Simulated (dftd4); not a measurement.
H2I2Si, triplet, at the geometry of the source list (a higher spin typed on purpose: for a closed-shell molecule this is an excited state); D4 for revpbe (dftd4 4.2.0).

dftd4 was given this input:
```
$ dftd4 mol.xyz --func revpbe --charge 0 --json dftd4.json --noedisp --property

# file mol.xyz
5

Si    -0.00390000    -0.26580000     0.00550000
I      2.01550000     1.13410000     0.00510000
I     -1.98110000     1.19200000    -0.05340000
H     -0.03290000    -1.00430000     1.25140000
H      0.00240000    -1.05600000    -1.20860000
```

What the program printed (banner, timings and long lists left out):

```
                    ____  _____ _____     ____  _  _
      -------------|  _ \|  ___|_   _|---|  _ \| || |------------
     |             | | | | |_    | | ___ | | | | || |_           |
     |             | |_| |  _|   | ||___|| |_| |__   _|          |
     |             |____/|_|     |_|     |____/   |_|            |
     |             ===================================           |
     |            E. Caldeweyher, S. Ehlert & S. Grimme          |
     |          Mulliken Center for Theoretical Chemistry        |
     |                    University of Bonn                     |
      -----------------------------------------------------------

Rational (Becke-Johnson) damping: revpbe-D4-ATM
---------------------
  s6         1.0000
  s8         1.7468
  s9         1.0000
  a1         0.5363
  a2         3.0726
 alp        16.0000
--------------------

Atomic data, radii in Ångström:
------------------------------------------------------
   Z          R(cov)      r4/r2   hardness         EN
------------------------------------------------------
  14 Si       1.3867     2.5839     0.3054     1.9000
  53 I        1.7600     2.9281     0.4104     2.6600
   1 H        0.4267     1.0622     0.4726     2.2000
------------------------------------------------------

Atomic reference systems (in atomic units):
----------------------------------------------------------------------------
   Z        #      CN     q+Z       C6(AA)   #      CN     q+Z       C6(AA)
----------------------------------------------------------------------------
  14 Si     1  0.0000 14.0000     321.4498   2  0.8915 14.0165     270.4983
            3  1.8234 13.9936     236.2774   4  2.8003 13.9692     228.3542
            5  3.6668 13.9341     158.2713
  53 I      1  0.0000 25.0000     353.7504   2  0.9124 24.8626     380.6589
   1 H      1  0.0000  1.0000       7.6362   2  0.8942  1.0000       3.0374
----------------------------------------------------------------------------

Atomic properties (in atomic units):
----------------------------------------------------------------------------
     #    Z              CN          q      C6(AA)        C8(AA)   alpha(0)
----------------------------------------------------------------------------
     1   14 Si       3.5728     0.1018    153.2279    10959.8749    22.9771
     2   53 I        0.9381    -0.1418    380.9003    34985.5057    33.7122
     3   53 I        0.9381    -0.1418    380.9003    34985.5070    33.7122
     4    1 H        0.9220     0.0909      1.8707       22.6137     2.1390
     5    1 H        0.9220     0.0909      1.8707       22.6138     2.1390
----------------------------------------------------------------------------

Molecular properties (in atomic units):
----------------------------------------
 molecular C6                2925.8774
 molecular C8              238017.0590
----------------------------------------

Dispersion energy:      -1.3530415087634E-02 Eh

[Info] JSON dump of results written to 'dftd4.json'
```
